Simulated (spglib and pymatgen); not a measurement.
La2Sb4Ir3 in Pnma

```cif
data_Ir12La8Sb16
_chemical_formula_sum 'La8 Sb16 Ir12'
_space_group_name_H-M_alt 'Pnma'
_space_group_IT_number 62
_space_group_name_Hall '-P 2ac 2n'
_cell_length_a 16.43001
_cell_length_b 4.63807
_cell_length_c 11.09499
_cell_angle_alpha 90.000
_cell_angle_beta 90.000
_cell_angle_gamma 90.000
loop_
_atom_site_label
_atom_site_type_symbol
_atom_site_symmetry_multiplicity
_atom_site_Wyckoff_symbol
_atom_site_fract_x
_atom_site_fract_y
_atom_site_fract_z
_atom_site_occupancy
La1 La 4 c 0.00580 0.25000 0.75120 1
La2 La 4 c 0.24970 0.75000 0.41230 1
Sb1 Sb 4 c 0.15120 0.25000 0.22450 1
Sb2 Sb 4 c 0.20810 0.25000 0.61540 1
Sb3 Sb 4 c 0.39580 0.25000 0.43770 1
Sb4 Sb 4 c 0.43190 0.25000 0.05040 1
Ir1 Ir 4 c 0.05660 0.25000 0.03460 1
Ir2 Ir 4 c 0.09220 0.25000 0.44320 1
Ir3 Ir 4 c 0.31930 0.25000 0.22290 1
```

Problem. Describe the stacking of atomic layers parallel to (010) and the surface mesh of an ideal cut.

Solution. Surface mesh 11.095 Å × 16.430 Å, angle 90.0°, area 182.29 Å². The stacking repeats (up to a lateral shift) every 4.638 Å. Layers (atoms within 0.1 Å grouped), per mesh:

| layer | height (Å) | atoms | gap to next (Å) |
|---|---|---|---|
| 1 | 0.00 | Ir6 La4 Sb8 | 2.32 |
| 2 | 2.32 | Ir6 La4 Sb8 | 2.32 |

The structure is the DFT-relaxed one (GGA, GGA+U or r2SCAN) of Materials Project entry mp-1198252. (spglib and pymatgen; tolerance 0.01 Å.)
